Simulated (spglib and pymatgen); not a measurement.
Here is the system:

```cif
data_B2Cr10Si6
_chemical_formula_sum 'Cr10 Si6 B2'
_space_group_name_H-M_alt 'P 1'
_space_group_IT_number 1
_cell_length_a 7.02039
_cell_length_b 7.02039
_cell_length_c 4.70746
_cell_angle_alpha 90.000
_cell_angle_beta 90.000
_cell_angle_gamma 120.000
loop_
_space_group_symop_operation_xyz
  'x, y, z'
loop_
_atom_site_label
_atom_site_type_symbol
_atom_site_fract_x
_atom_site_fract_y
_atom_site_fract_z
_atom_site_occupancy
Cr1 Cr 0.66667 0.33333 0.50000 1
Cr2 Cr 0.33333 0.66667 0.50000 1
Cr3 Cr 0.33333 0.66667 0.00000 1
Cr4 Cr 0.66667 0.33333 0.00000 1
Cr5 Cr 0.75424 0.75424 0.25000 1
Cr6 Cr 0.24576 0.24576 0.75000 1
Cr7 Cr 0.00000 0.75424 0.75000 1
Cr8 Cr 0.00000 0.24576 0.25000 1
Cr9 Cr 0.24576 0.00000 0.25000 1
Cr10 Cr 0.75424 0.00000 0.75000 1
Si1 Si 0.40072 0.40072 0.25000 1
Si2 Si 0.59928 0.59928 0.75000 1
Si3 Si 0.00000 0.40072 0.75000 1
Si4 Si 0.00000 0.59928 0.25000 1
Si5 Si 0.59928 0.00000 0.25000 1
Si6 Si 0.40072 0.00000 0.75000 1
B1 B 0.00000 0.00000 0.50000 1
B2 B 0.00000 0.00000 0.00000 1
```

Question: What is the symmetry of this crystal? Give space group, standard cell and sites.

Answer: Hexagonal, point group 6/mmm, Pearson symbol hP18; the primitive cell holds 18 atoms. Sites, in one of the equivalent choices of origin:

Space group P6₃/mcm (No. 193); a = 7.020 Å, b = 7.020 Å, c = 4.707 Å, α = 90.00°, β = 90.00°, γ = 120.00°

```tsv
atom	site	symmetry	x	y	z
Cr	4d	3.2	0.3333	0.6667	0.0000
Cr	6g	m2m	0.2458	0.2458	0.7500
Si	6g	m2m	0.4007	0.4007	0.2500
B	2b	-3.m	0.0000	0.0000	0.0000
```

Coordinates from mp-1189692 of the Materials Project (computed, not measured). By spglib and pymatgen, symprec 0.01 Å.
